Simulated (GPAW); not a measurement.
**A short convergence ladder for Li2O (I4mm, 3 atoms in the cell)**

```yaml
crystal:
  lattice:
    - [0.00000, 2.29845, 2.29845]
    - [2.29845, 0.00000, 2.29845]
    - [2.29845, 2.29845, 0.00000]
  atoms:
    - { symbol: Li, position: [0.25000, 0.25000, 0.25000] }
    - { symbol: Li, position: [0.75000, 0.75000, 0.75000] }
    - { symbol: O, position: [0.01088, 0.01088, 0.98912] }
```

Base method: LDA (Perdew-Wang 92), GPAW PAW datasets LDA (gpaw-data 1.0.1) (plane waves; GPAW).

Base settings: mode = pw; ecut = 900 eV; xc = LDA; kpts = 3 3 3; mesh shift (steps) = 0 0 0; occupations.name = fermi-dirac; occupations.width = 0.02 eV; nbands = -8; convergence.density = 1e-05 e/electron; convergence.energy = 1e-05 eV/electron.

**The relaxed cell against the cutoff**

On Li₂O (Fm-3m, 3 atoms in the cell): atoms on their sites.

In this ladder: optimizer = BFGS; fmax = 0.03 eV/Å.

The mesh stays at the base's, so the ladder's end is converged at best in this setting alone.

Only quantities that move along the ladder and can be compared are tabulated; the gap is left out on so coarse a mesh.

| ecut | relaxed volume (Å³/atom) | relaxation steps |
|---|---|---|
| 450 eV | 6.244 | 4 |
| 540 eV | 7.240 | 3 |
| 630 eV | 7.656 | 2 |
| 765 eV | 7.892 | 2 |
| 900 eV | 7.909 | 2 |
| 1080 eV | 7.908 | 2 |
| 1350 eV | 7.905 | 2 |
| 1800 eV | 7.910 | 2 |

Coarsest ecut that holds the relaxed volume within 0.04 Å³/atom of the last step, with all finer ones: 765 eV; the step before is off by 0.25 Å³/atom.

At the lowest cutoff the cell relaxes to a volume 21 % smaller than at the highest.

On the base run: the starting cell has typed, rounded lattice constants, without a prior relaxation at this level. Its lattice was rescaled by up to half a per cent. One atom was moved a little off its site on purpose.
